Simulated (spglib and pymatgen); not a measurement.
**LaP7 in P2₁/c**

Space group P2₁/c (No. 14); a = 7.0407 Å, b = 11.7472 Å, c = 10.3289 Å, α = 90.00°, β = 129.55°, γ = 90.00°

```tsv
atom	site	symmetry	x	y	z
La	4e	1	0.1140	0.1510	0.2167
P	4e	1	0.7125	0.2197	0.2510
P	4e	1	0.3154	0.4645	0.4096
P	4e	1	0.3625	0.3868	0.2377
P	4e	1	0.2961	0.6614	0.0493
P	4e	1	0.2686	0.8996	0.1803
P	4e	1	0.1631	0.4890	0.0094
P	4e	1	0.3171	0.1886	0.0292
```

List all atoms of the conventional cell.

32 atoms, in fractional coordinates:

| atom | x | y | z |
|---|---|---|---|
| La | 0.1140 | 0.1510 | 0.2167 |
| La | 0.1140 | 0.3490 | 0.7167 |
| La | 0.8860 | 0.6510 | 0.2833 |
| La | 0.8860 | 0.8490 | 0.7833 |
| P | 0.2875 | 0.7197 | 0.2490 |
| P | 0.2875 | 0.7803 | 0.7490 |
| P | 0.7125 | 0.2197 | 0.2510 |
| P | 0.7125 | 0.2803 | 0.7510 |
| P | 0.3154 | 0.0355 | 0.9096 |
| P | 0.3154 | 0.4645 | 0.4096 |
| P | 0.6846 | 0.5355 | 0.5904 |
| P | 0.6846 | 0.9645 | 0.0904 |
| P | 0.3625 | 0.1132 | 0.7377 |
| P | 0.3625 | 0.3868 | 0.2377 |
| P | 0.6375 | 0.6132 | 0.7623 |
| P | 0.6375 | 0.8868 | 0.2623 |
| P | 0.2961 | 0.6614 | 0.0493 |
| P | 0.2961 | 0.8386 | 0.5493 |
| P | 0.7039 | 0.1614 | 0.4507 |
| P | 0.7039 | 0.3386 | 0.9507 |
| P | 0.2686 | 0.6004 | 0.6803 |
| P | 0.2686 | 0.8996 | 0.1803 |
| P | 0.7314 | 0.1004 | 0.8197 |
| P | 0.7314 | 0.3996 | 0.3197 |
| P | 0.1631 | 0.0110 | 0.5094 |
| P | 0.1631 | 0.4890 | 0.0094 |
| P | 0.8369 | 0.5110 | 0.9906 |
| P | 0.8369 | 0.9890 | 0.4906 |
| P | 0.3171 | 0.1886 | 0.0292 |
| P | 0.3171 | 0.3114 | 0.5292 |
| P | 0.6829 | 0.6886 | 0.4708 |
| P | 0.6829 | 0.8114 | 0.9708 |

The structure is the DFT-relaxed one (GGA, GGA+U or r2SCAN) of Materials Project entry mp-200. (spglib and pymatgen; tolerance 0.01 Å.)
